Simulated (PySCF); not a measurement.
Gas-phase reaction: Cs + Cl ⇌ CsCl

Method: PySCF energies plus ideal-gas RRHO corrections (1 bar). Table values come from the NASA 1993 polynomials. † marks an energy on the PBE0/def2-TZVP geometry and frequencies; other levels use their own. Open shells (unrestricted): Cs (multiplicity 2), Cl (multiplicity 2); the rest are closed-shell singlets. Spin-orbit splitting is ignored; it lowers the true energy and changes the entropy of Cl. B3LYP is the form with VWN-RPA correlation. Cs: scalar-relativistic def2 core potential, no spin-orbit coupling. The table's entry may be an old estimate for CsCl (not checked at source).

```json
[
 {"level": "table", "ΔH°(298 K), kJ": "-438.0"},
 {"level": "B3LYP/def2-TZVP†", "ΔH°(298 K), kJ": "(withheld)"},
 {"level": "PBE/def2-SVP", "ΔH°(298 K), kJ": "-416.2"},
 {"level": "PBE0/def2-QZVP†", "ΔH°(298 K), kJ": "(withheld)"},
 {"level": "PBE0/def2-TZVP", "ΔH°(298 K), kJ": "(withheld)"},
 {"level": "r2SCAN/def2-TZVP†", "ΔH°(298 K), kJ": "-435.1"}
]
```

What belongs in the gaps?


- B3LYP/def2-TZVP†, ΔH°(298 K), kJ: -411.4
- PBE0/def2-QZVP†, ΔH°(298 K), kJ: -427.5
- PBE0/def2-TZVP, ΔH°(298 K), kJ: -421.3
